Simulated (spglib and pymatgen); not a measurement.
**Ni₃(PbS)₂ in R-3m**

Space group R-3m, hexagonal axes (No. 166); a = b = 5.632 Å, c = 13.599 Å, α = β = 90.00°, γ = 120.00°

| atom | site | symmetry | x | y | z |
|---|---|---|---|---|---|
| Ni | 9d | .2/m | 0.5000 | 0.5000 | 0.5000 |
| Pb | 3b | -3m | 0.0000 | 0.0000 | 0.5000 |
| Pb | 3a | -3m | 0.0000 | 0.0000 | 0.0000 |
| S | 6c | 3m | 0.0000 | 0.0000 | 0.2721 |

Question: Describe the stacking of atomic layers parallel to (110) and the surface mesh of an ideal cut.

Answer: Surface mesh 5.579 Å × 7.927 Å, angle 90.8°, area 44.22 Å². The stacking repeats (up to a lateral shift) every 2.816 Å. Layers (atoms within 0.1 Å grouped), per mesh:

```tsv
layer	height (Å)	atoms	gap to next (Å)
1	0.00	Pb2 Ni S2	1.41
2	1.41	Ni2	1.41
```

Coordinates from mp-22596 of the Materials Project (computed, not measured). By spglib and pymatgen, symprec 0.01 Å.
